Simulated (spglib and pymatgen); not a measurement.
SbSeBr in Pnma

Space group Pnma (No. 62); a = 8.4918 Å, b = 4.0408 Å, c = 10.7135 Å, α = β = γ = 90.00°

```tsv
atom	site	symmetry	x	y	z
Sb	4c	.m.	0.1098	0.2500	0.1330
Se	4c	.m.	0.3240	0.2500	0.4608
Br	4c	.m.	0.0267	0.2500	0.6962
```

Question: Describe the stacking of atomic layers parallel to (010) and the surface mesh of an ideal cut.

Answer: Surface mesh 8.492 Å × 10.713 Å, angle 90.0°, area 90.98 Å². The stacking repeats (up to a lateral shift) every 4.041 Å. Layers (atoms within 0.1 Å grouped), per mesh:

| layer | height (Å) | atoms | gap to next (Å) |
|---|---|---|---|
| 1 | 0.00 | Br2 Sb2 Se2 | 2.02 |
| 2 | 2.02 | Br2 Sb2 Se2 | 2.02 |

The structure is the DFT-relaxed one (GGA, GGA+U or r2SCAN) of Materials Project entry mp-1209072. (spglib and pymatgen; tolerance 0.01 Å.)
